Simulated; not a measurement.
# Zr2NO2 MXene bilayer (AA) in a perpendicular field

What dipole does a perpendicular field induce in the Zr2NO2 MXene bilayer (AA)? A positive field points along +c.

Program: an electronic-structure code. Level of theory: plane-wave DFT, PBE-D3(BJ), built-in PAW, in the first sound run; inputs show where later runs differ. Results are calculated unless marked as measured.

**1. Set-up**

The cell holds 10 atoms: 4 O, 4 Zr and 2 N. Cell: a = 3.217 Å, b = 3.217 Å, c = 56.849 Å, α = 90.0°, β = 90.0°, γ = 120.0°. Regions: layer 1: Zr2NO2 MXene, 5 atoms (2 O, 2 Zr and 1 N); layer 2: Zr2NO2 MXene, 5 atoms (2 O, 2 Zr and 1 N). Vacuum lies along c.

As a file:

```cif
data_structure
_symmetry_space_group_name_H-M 'P 1'
_symmetry_Int_Tables_number 1
_cell_length_a 3.2175
_cell_length_b 3.2175
_cell_length_c 56.8492
_cell_angle_alpha 90.000
_cell_angle_beta 90.000
_cell_angle_gamma 120.000
_cell_volume 509.67
loop_
_atom_site_label
_atom_site_type_symbol
_atom_site_fract_x
_atom_site_fract_y
_atom_site_fract_z
_atom_site_occupancy
O1 O 0.33333 0.66667 0.38611 1
Zr2 Zr 0.66667 0.33333 0.40797 1
N3 N 0.00000 0.00000 0.43030 1
Zr4 Zr 0.33333 0.66667 0.45263 1
O5 O 0.66667 0.33333 0.47449 1
O6 O 0.33333 0.66667 0.52551 1
Zr7 Zr 0.66667 0.33333 0.54737 1
N8 N 0.00000 0.00000 0.56970 1
Zr9 Zr 0.33333 0.66667 0.59203 1
O10 O 0.66667 0.33333 0.61389 1
```

**2. Relaxing the slab**

The starting cell is a guess, so the in-plane lattice and the atoms are relaxed first, with the slab cut off from its images along the normal.

input.yaml reads:

```yaml
crystal:
  lattice:
    - [3.2175, 0.0, 0.0]
    - [-1.60875, 2.7864367367, 0.0]
    - [0.0, 0.0, 56.8492052849]
  atoms:
    - { symbol: O, position: [0.3333333333, 0.6666666667, 0.3861091794] }
    - { symbol: Zr, position: [0.6666666667, 0.3333333333, 0.4079698463], spin: 1.0 }
    - { symbol: "N", position: [0.0, 0.0, 0.430301553] }
    - { symbol: Zr, position: [0.3333333333, 0.6666666667, 0.4526332597], spin: 1.0 }
    - { symbol: O, position: [0.6666666667, 0.3333333333, 0.4744939266] }
    - { symbol: O, position: [0.3333333333, 0.6666666667, 0.5255060734] }
    - { symbol: Zr, position: [0.6666666667, 0.3333333333, 0.5473667403], spin: 1.0 }
    - { symbol: "N", position: [0.0, 0.0, 0.569698447] }
    - { symbol: Zr, position: [0.3333333333, 0.6666666667, 0.5920301537], spin: 1.0 }
    - { symbol: O, position: [0.6666666667, 0.3333333333, 0.6138908206] }
  periodic: [true, true, false]
magnetization:
  spin_polarized: true
kpoints:
  mp_grid: { grid: [12, 12, 1] }
hamiltonian:
  xc: pbe
  dispersion: d3bj
scf:
  occupations: { method: fermi_dirac, width: 0.05 }
  convergence: { dr2_threshold: 1.0e-09 }
relax:
  f_tol: 0.004
  max_steps: 90
  cell: {}
output:
  write_potential: true
  write_density: true
  volumetric_format: npy
```

Started as:

```
dft run input.yaml --threads 4 --pin off --max-ram 6144MiB --backend cpu --events-out ev --progress --plain --runs-dir out
```

Numbers of over 12 decimals in the logs are rounded to 6 here.

The log of the run:

```text
Warning: relax.cell: scf.convergence.dr2_threshold = 1e-9 eV is looser than the 1.89873649771e-10 eV advised for a relaxation that steers and ends on the stress (1e-10 eV for each atom of the cell: 10, times the square of relax.cell.stress_2d_tol = 0.05 N/m over 22.9 Å (the atoms' height at the walk's start and 5 Å past either face), 2.179e-2 GPa, over a crystal's default 0.05). What an SCF threshold leaves in a stress goes as its square root, and in the free energy as the threshold itself, and one threshold admits the most on a small cell: [figures from the program's tests cut] Set scf.convergence.dr2_threshold to 1.89873649771e-10 eV or tighter. [rest of the remark cut]
Engine: dft, x86_64-unknown-linux-gnu
Pseudopotentials: kind: paw
Pseudopotential: O, paw, valence charge 6, recommended cutoff 420 eV (normal), O.paw
Pseudopotential: Zr, paw, valence charge 12, recommended cutoff 420 eV (normal), Zr.paw
Pseudopotential: N, paw, valence charge 5, recommended cutoff 420 eV (normal), N.paw
Functional definition: PBE
  parameter kappa = 0.804
  parameter beta = 0.066725
  exchange = pbe_x(kappa = kappa, mu = beta*pi^2/3)
  correlation = pbe_c(beta = beta)
Crystal: 10 atoms, lattice volume = 509.674 Å³
Basis set: ecut = 420 eV, 10137 PW (Γ), exchange–correlation on 48×48×768 points (8 copies of the dense FFT grid, shifted against one another)
Bands: 53, of which v1, the nominal top of the filled ones, is band 41 counted from 1 (40 counted from 0)
Symmetry: 12 space group operations
Space group: P-3m1 (ITA 164), of the structure as read, at distance tolerance 8.0e-5 Å
Magnetic group: BNS 164.85 (UNI 1315), of the structure as read, at distance tolerance 8.0e-5 Å
k-points: 19 of 144
Non-local potential: O, projectors of the file, l = 0: 2, l = 1: 2, l = 2: 1
Non-local potential: Zr, projectors of the file, l = 0: 3, l = 1: 2, l = 2: 2, l = 3: 2
Non-local potential: N, projectors of the file, l = 0: 2, l = 1: 2, l = 2: 1
PAW form: soft (Blöchl's): semilocal exchange-correlation on the pseudo side does not see the compensation charge
PAW one-centre angular grid: O, 110 points (default); XC on 64 Gauss nodes
PAW one-centre angular grid: Zr, 590 points (default); XC on 64 Gauss nodes
PAW one-centre angular grid: N, 110 points (default); XC on 64 Gauss nodes
Initial density: superposition of atomic densities (neutral atoms: chi_scale 0, normalization atom)
Starting moments: Σ|m| = 4 μB on 4 of 10 sites
Initial wavefunctions: pseudopotential atomic-orbital guess
Functional: x = pbe(κ = 0.804, μ = 0.219515), c = pbe(β = 0.066725)
SCF iter   1: F=—  HF=-19797.959313 eV  |F-HF|=—  |Δ(HF+E_count)|=         —  Δρ=4.26e-2 (↑4.26e-2 ↓4.05e-2)  dr2=4.26e1  dr2_m=3.79e-1  M=0.932 μB ∫|m|=1.265 μB  β_m=0.30  ethr=3.10e-3  ⟨swp⟩=11.7  Hψ=13418  notcnv=0  defer=32
Mixer restart at iter 1: flushing history
preconditioner: auto → LDOS  [metal: Δε(μ)=0.053 eV  Ē_g=11.535 eV  σ=0.050 eV  W_gap=0.25  n_scr=36 (ndim 8)  ℏωp=11.6 eV  f_vac=0.716  D(μ)=1.16/eV (n_scr^D=10)]
spin=Collinear: LDOS preconditioning applied to the charge; magnetization (m = ρ↑ − ρ↓) channel mixes plain (no charge-response kernel on spin).
SCF iter   2: F=—  HF=-19789.119614 eV  |F-HF|=—  |Δ(HF+E_count)|=    8.84e0  Δρ=1.45e-2 (↑1.45e-2 ↓1.21e-2)  dr2=3.53e0  dr2_m=1.90e-1  M=0.835 μB ∫|m|=1.165 μB  β_m=0.35  ethr=3.10e-3  ⟨swp⟩=5.7  Hψ=6342  notcnv=0  defer=164
SCF iter   3: F=—  HF=-19788.668934 eV  |F-HF|=—  |Δ(HF+E_count)|=   4.51e-1  Δρ=8.00e-3 (↑8.00e-3 ↓7.40e-3)  dr2=3.92e-1  dr2_m=8.09e-2  M=0.622 μB ∫|m|=0.883 μB  β_m=0.56  ethr=3.10e-3  ⟨swp⟩=3.0  Hψ=3470  notcnv=0  defer=164
SCF iter   4: F=—  HF=-19788.907106 eV  |F-HF|=—  |Δ(HF+E_count)|=   2.38e-1  Δρ=2.45e-3 (↑2.45e-3 ↓1.78e-3)  dr2=3.93e-2  dr2_m=1.09e-2  M=0.314 μB ∫|m|=0.462 μB  β_m=0.58  ethr=4.79e-4  ⟨swp⟩=4.2  Hψ=4777  notcnv=0  defer=154
SCF iter   5: F=—  HF=-19788.955024 eV  |F-HF|=—  |Δ(HF+E_count)|=         —  Δρ=1.05e-3 (↑1.05e-3 ↓1.04e-3)  dr2=1.09e-3  dr2_m=4.75e-3  M=0.108 μB ∫|m|=0.194 μB  β_m=0.58  ethr=4.80e-5  ⟨swp⟩=3.6  Hψ=4901  notcnv=0  defer=154
SCF iter   6: F=—  HF=-19788.959154 eV  |F-HF|=—  |Δ(HF+E_count)|=   4.13e-3  Δρ=6.29e-4 (↑5.18e-4 ↓6.29e-4)  dr2=5.08e-4  dr2_m=1.44e-3  M=0.063 μB ∫|m|=0.115 μB  β_m=0.79  ethr=1.33e-6  ⟨swp⟩=3.7  Hψ=4953  notcnv=0  defer=154
SCF iter   7: F=—  HF=-19788.961457 eV  |F-HF|=—  |Δ(HF+E_count)|=   2.30e-3  Δρ=1.12e-4 (↑1.09e-4 ↓1.12e-4)  dr2=2.52e-5  dr2_m=5.22e-5  M=0.011 μB ∫|m|=0.021 μB  β_m=0.87  ethr=6.20e-7  ⟨swp⟩=3.5  Hψ=4360  notcnv=0  defer=154
SCF iter   8: F=—  HF=-19788.961556 eV  |F-HF|=—  |Δ(HF+E_count)|=   9.90e-5  Δρ=4.14e-5 (↑3.26e-5 ↓4.14e-5)  dr2=1.27e-5  dr2_m=3.07e-6  M=0.002 μB ∫|m|=0.004 μB  β_m=0.88  ethr=3.08e-8  ⟨swp⟩=4.6  Hψ=5810  notcnv=0  defer=154
SCF iter   9: F=—  HF=-19788.961559 eV  |F-HF|=—  |Δ(HF+E_count)|=   3.59e-6  Δρ=9.63e-6 (↑9.63e-6 ↓5.36e-6)  dr2=3.46e-7  dr2_m=2.02e-7  M=-0.000 μB ∫|m|=0.001 μB  β_m=0.89  ethr=1.55e-8  ⟨swp⟩=3.2  Hψ=3951  notcnv=0  defer=154
SCF iter  10: F=—  HF=-19788.961560 eV  |F-HF|=—  |Δ(HF+E_count)|=   9.90e-7  Δρ=2.77e-6 (↑2.77e-6 ↓2.19e-6)  dr2=3.79e-8  dr2_m=2.37e-8  M=0.000 μB ∫|m|=0.000 μB  β_m=0.94  ethr=4.21e-10  ⟨swp⟩=3.3  Hψ=4645  notcnv=0  defer=154
SCF iter  11: F=—  HF=-19788.961560 eV  |F-HF|=—  |Δ(HF+E_count)|=   7.83e-9  Δρ=1.09e-6 (↑1.09e-6 ↓7.22e-7)  dr2=7.59e-9  dr2_m=2.05e-9  M=0.000 μB ∫|m|=0.000 μB  β_m=0.88  ethr=4.63e-11  ⟨swp⟩=3.2  Hψ=4537  notcnv=0  defer=154
SCF iter  12: F=—  HF=-19788.961560 eV  |F-HF|=—  |Δ(HF+E_count)|=   3.06e-8  Δρ=4.14e-7 (↑2.85e-7 ↓4.14e-7)  dr2=1.79e-9  dr2_m=2.19e-10  M=0.000 μB ∫|m|=0.000 μB  β_m=0.80  ethr=9.26e-12  ⟨swp⟩=3.4  Hψ=4621  notcnv=0  defer=154
SCF iter  13: F=-19788.961560 eV  HF=-19788.961560 eV  |F-HF|=6.51e-10  |Δ(HF+E_count)|=   1.57e-9  Δρ=9.52e-8 (↑7.80e-8 ↓9.52e-8)  dr2=4.86e-11  dr2_m=2.39e-11  M=0.000 μB ∫|m|=0.000 μB  ethr=1.22e-12  ⟨swp⟩=9.5  Hψ=16413  notcnv=0
WARN: the starting moments were not kept: the SCF closed with an absolute magnetisation of 1.0e-5 μB, where they sum to 4 μB in size (4 sites). That is at most 0.1 of that sum. Measured as dr2_m measures the in/out step, that magnetisation stands 8.6e-12 eV from none, at or under the dr2_threshold of 1.0e-9 eV: it is no larger than a step whose dr2_m would equal this threshold. The system may hold no moment; this SCF [...]
SCF 1 converged in 13 iterations: F = -19788.961560 eV  dr2 = 4.86e-11
[...]
relax step  12: F+E_penalty+E_count = -19791.11943993 eV  Δ(F+E_penalty+E_count) = -1.393e-2 eV  max|allowed force component| = 1.387e-3 eV/Å  Δτ_max = 0.0000 Å  P = +0.309 N/m  Ω = 524.310 Å³  fix = [c, alpha, beta]  reactions: c +0.000 N/m  stress off target by 3.09e-1 N/m on what of the cell is left free  SCF on the basis re-selected at this cell (its energy is not comparable with the rows above)  (6 SCF iters)
relax step  13: F+E_penalty+E_count = -19791.11909850 eV  Δ(F+E_penalty+E_count) = +3.414e-4 eV  max|allowed force component| = 9.060e-4 eV/Å  Δτ_max = 0.0057 Å  P = +0.028 N/m  Ω = 524.899 Å³  energy of the carried Pulay correction = -4.605e-4 eV  fix = [c, alpha, beta]  reactions: c +0.000 N/m  (9 SCF iters, accepted)
iter 1 solved again at ethr=3.93e-8 eV; its pass at ethr=3.10e-3 eV (dr2=3.22e-5 eV) is discarded
SCF iter   1: F=—  HF=-19791.119235 eV  |F-HF|=—  |Δ(HF+E_count)|=         —  Δρ=6.12e-6 (↑6.12e-6 ↓6.12e-6)  dr2=2.58e-8  dr2_m=2.26e-12  M=-0.000 μB ∫|m|=0.000 μB  β_m=0.65  ethr=3.93e-8  ⟨swp⟩=8.3  Hψ=24382  notcnv=0
preconditioner: auto → LDOS  [metal: Δε(μ)=0.058 eV  Ē_g=10.356 eV  σ=0.050 eV  W_gap=0.28  n_scr=32 (ndim 8)  ℏωp=11.5 eV  f_vac=0.755  D(μ)=4.78/eV (n_scr^D=22)]
spin=Collinear: LDOS preconditioning applied to the charge; magnetization (m = ρ↑ − ρ↓) channel mixes plain (no charge-response kernel on spin).
SCF iter   2: F=—  HF=-19791.119454 eV  |F-HF|=—  |Δ(HF+E_count)|=   2.19e-4  Δρ=2.14e-6 (↑2.14e-6 ↓2.13e-6)  dr2=3.79e-9  dr2_m=1.07e-12  M=-0.000 μB ∫|m|=0.000 μB  β_m=0.59  ethr=3.15e-11  ⟨swp⟩=5.7  Hψ=7541  notcnv=0
SCF iter   3: F=—  HF=-19791.119509 eV  |F-HF|=—  |Δ(HF+E_count)|=   5.49e-5  Δρ=4.98e-7 (↑4.97e-7 ↓4.98e-7)  dr2=3.13e-10  dr2_m=4.49e-13  M=-0.000 μB ∫|m|=0.000 μB  β_m=0.65  ethr=4.62e-12  ⟨swp⟩=4.2  Hψ=4081  notcnv=0
SCF iter   4: F=-19791.119518 eV  HF=-19791.119518 eV  |F-HF|=2.95e-7  |Δ(HF+E_count)|=   8.44e-6  Δρ=5.50e-8 (↑5.50e-8 ↓5.22e-8)  dr2=3.79e-11  dr2_m=1.19e-13  M=-0.000 μB ∫|m|=0.000 μB  ethr=1.00e-12  ⟨swp⟩=17.3  Hψ=17592  notcnv=0
the starting moments were not kept: the SCF closed with an absolute magnetisation of 2.3e-6 μB, where they sum to 4 μB in size (4 sites). That is at most 0.1 of that sum. Measured as dr2_m measures the in/out step, that magnetisation stands 2.1e-13 eV from none, at or under the dr2_threshold of 1.0e-9 eV: it is no larger than a step whose dr2_m would equal this threshold.
SCF 14 converged in 4 iterations: F = -19791.119518 eV  dr2 = 3.79e-11
relax step  14: F+E_penalty+E_count = -19791.11951801 eV  Δ(F+E_penalty+E_count) = -4.195e-4 eV  max|allowed force component| = 8.979e-4 eV/Å  Δτ_max = 0.0000 Å  P = +0.032 N/m  Ω = 524.899 Å³  fix = [c, alpha, beta]  reactions: c +0.000 N/m  stress off target by 3.25e-2 N/m on what of the cell is left free  SCF on the basis re-selected at this cell (its energy is not comparable with the rows above)  (4 SCF iters)
basis re-selected at this cell: Δ(F+E_penalty+E_count) = -4.195e-4 eV, ΔP = +0.004 N/m vs the last step (what re-selecting the basis moved, of the pressure what is left beyond the Pulay correction that the steps carried, after the strain that the cell walked since its last selection, with what the two solves' SCF thresholds leave and, on support functions, any second-order correction that the steps lacked; it is no m [...]
WARN: The output density's exchange-correlation potential varies sharply where the density is thin. Do not read a vacuum level from v_tot or v_xc, or from such a field of the output density. On a cell that repeats whose density bears no net charge and no dipole along the vacuum's axis use v_es (v_loc + v_h of the components); under efield.dipole_correction with no amplitude use v_es + v_field, which holds any externa [...]
SCF converged after 4 iterations
Magnetization: -0.0000 μB (41.0000 up, 41.0000 down)
Absolute magnetization: 0.0000 μB (∫|ρ↑−ρ↓|, with the PAW one-centre terms)
Spin contamination: 0.0000 ħ² per cell (⟨S²⟩ above its minimum at these occupations)
Per-site moments (μB) at R_I (Å): [(-4.119286052998721e-8, 0.874072), (-1.6496517905483912e-7, 0.874072), (1.0457400083153428e-7, 0.955260), (-1.52061819913611e-7, 0.867550), (-4.349841464982149e-8, 0.867550), (-4.349841455316388e-8, 0.867550), (-1.520618199267897e-7, 0.867550), (1.0457400085231864e-7, 0.955260), (-1.6496517904135904e-7, 0.874072), (-4.1192860530604545e-8, 0.874072)]
Free energy (F): -19791.119518 eV
Harris-Foulkes:  -19791.119518 eV  (|F-HF|=2.95e-7)
Internal energy: -19791.080834 eV  (E = F + TS)
E sigma→0 (E₀):  -19791.100176 eV
Entropy (-TS):   -0.038684 eV (-3.868 meV/atom)
Fermi energy:    -4.704590 eV
--- Per-component energies (eV) ---
  E_band       = -1860.879450
  E_kinetic    = 2307.428395
  E_local      = -663057.022558  (includes V_loc(G=0)·N_el)
  E_nonlocal   = 590.106296
  E_hartree    = 330049.746889
  E_xc         = -1070.734055
  E_vxc        = -1304.658323  (∫ρ·V_xc dr)
  E_paw        = -12698.301506  (= ΣΔE_a)
  E_vpaw       = -496.238507  (= ΣTr[D̂ρ^β])
  E_aug_tail   = 0.010172  (compensation charges beyond the density's cutoff)
  E_ewald      = 324090.305058
  E_disp       = -2.619525  (pairwise vdW)
  E_smearing   = -0.038684  (= −TS)
  E_closure    = -0.000000  (closes the sum)
  Σ components = -19791.119518   (vs F -19791.119518, Δ=0.00e0)
--- Forces (eV/Å), atoms counted from 1 ---
  atom   1  O      0.00000000    -0.00000000    -0.00000129
  atom   2  Zr    -0.00000000    -0.00000000     0.00089786
  atom   3  N     -0.00000000    -0.00000000     0.00039739
  atom   4  Zr     0.00000000     0.00000000     0.00054750
  atom   5  O      0.00000000     0.00000000     0.00064892
  atom   6  O      0.00000000    -0.00000000    -0.00064892
  atom   7  Zr    -0.00000000    -0.00000000    -0.00054750
  atom   8  N      0.00000000     0.00000000    -0.00039739
  atom   9  Zr    -0.00000000     0.00000000    -0.00089786
  atom  10  O      0.00000000     0.00000000     0.00000129
  max |Σ_I F_I| component: 4.63e-18 eV/Å
--- 2D stress c σ (N/m, compression-positive) ---
        0.032489       0.000000       0.000000
        0.000000       0.032489       0.000000
        0.000000       0.000000       0.000000
  P = ½ c Tr σ = 0.0325 N/m
--- Band table (eV; the first three rows and the last of 38) ---
  k-point 0 ↑: bands = [... 37 lower, -7.7631, -7.7631, -7.7288, -4.3256, -4.3256, -4.2475, -4.2475, -4.1112, ... 8 higher]
  k-point 1 ↑: bands = [... 37 lower, -7.9855, -7.9042, -7.6789, -4.3819, -4.3280, -4.1127, -4.0177, -3.9941, ... 8 higher]
  k-point 2 ↑: bands = [... 37 lower, -8.2062, -7.9867, -7.8109, -4.7735, -4.6043, -3.6337, -3.6271, -3.5983, ... 8 higher]
  k-point 18 ↓: bands = [... 37 lower, -8.9136, -8.6241, -8.6241, -3.9061, -3.8541, -3.3686, -3.3686, -3.0084, ... 8 higher]
  the weakly bound empty levels are not read free of the cell's end (no_gap_told)
--- Relaxed structure (12 steps of the walk, 11 accepted, 2 SCFs on fresh bases) ---
  F+E_penalty+E_count = -19791.11951801 eV   max|allowed force component| = 8.979e-4 eV/Å   (the final SCF, on the basis selected at the relaxed cell)
  cell:  # Å, volume = 524.8993 Å³
    - [3.265205, 0, 0]
    - [-1.632603, 2.827751, 0]
    - [0, 0, 56.8492052849]
  atoms:
    - { symbol: O, position: [0.333333, 0.666667, 0.402387] }
    - { symbol: Zr, position: [0.666667, 0.333333, 0.419407] }
    - { symbol: N, position: [-1.669216329854375e-17, 0, 0.443066] }
    - { symbol: Zr, position: [0.333333, 0.666667, 0.466775] }
    - { symbol: O, position: [0.666667, 0.333333, 0.483176] }
    - { symbol: O, position: [0.333333, 0.666667, 0.516824] }
    - { symbol: Zr, position: [0.666667, 0.333333, 0.533225] }
    - { symbol: N, position: [1.6692163298543746e-17, 0, 0.556934] }
    - { symbol: Zr, position: [0.333333, 0.666667, 0.580593] }
    - { symbol: O, position: [0.666667, 0.333333, 0.597613] }
```

Wall time 2.8 min (4 threads of AMD EPYC 9R14 (Zen 4), shared host); peak memory 1.7 GiB; 11 min of CPU time.

Step by step:

```csv
step,energy less that of the first step (eV),largest force component (eV/Å),volume (Å³)
1,0.0000,4.9275,509.67
2,-1.4747,2.6546,518.46
3,-1.8911,0.2515,530.93
4,-2.0043,0.3258,515.60
5,-2.0774,0.1044,516.08
6,-2.1283,0.0893,518.00
7,-2.1435,0.0967,522.55
8,-2.1406,0.1330,525.67
9,-2.1438,0.0254,524.41
10,-2.1439,0.0249,524.35
11,-2.1440,0.0007,524.31
12*,-2.1579,0.0014,524.31
13,-2.1575,0.0009,524.90
14*,-2.1580,0.0009,524.90
```

Relaxation steps marked * repeat the geometry before them on a plane-wave basis chosen anew for their cell, so energy and pressure can jump there. Relaxation step 8 was tried and not accepted.

Forces are held to the 12 operations that the run works with; a distortion that breaks them can't arise in this run.

```csv
cell as run,before,after,change
a (Å),3.217,3.265,+1.5 %
b (Å),3.217,3.265,+1.5 %
```

The atoms that moved most (Å, along periodic axes as changes of fractional coordinates times the final cell, across vacuum about the mean position):

```csv
atom,dx,dy,dz,length
O10,0.000,0.000,-0.925,0.925
O1,0.000,0.000,0.925,0.925
Zr4,0.000,0.000,0.804,0.804
Zr7,0.000,0.000,-0.804,0.804
N8,0.000,0.000,-0.726,0.726
N3,0.000,0.000,0.726,0.726
Zr2,0.000,0.000,0.650,0.650
Zr9,0.000,0.000,-0.650,0.650
```

This step gave:

```yaml
energy_at_zero_smearing: -19791.1002 eV
```

The lattice constant a goes from 3.217 to 3.265 Å.

(Part 1 of 3 ends here.)

[Logs are printed without paths, hosts, clocks, repeated set-up lines and the standing remarks that a program may print on its own settings, such as how far it seeks lower states.]

[Hosts, paths, dates, database ids (printed as entryN), source tags and the programs' standing remarks are cut or masked in the printed files.]

[Maps of the electrostatic potential energy from the program leave out the sawtooth potential of an applied field or a dipole correction, so their vacuum need not be flat; planar profiles and work functions include it.]
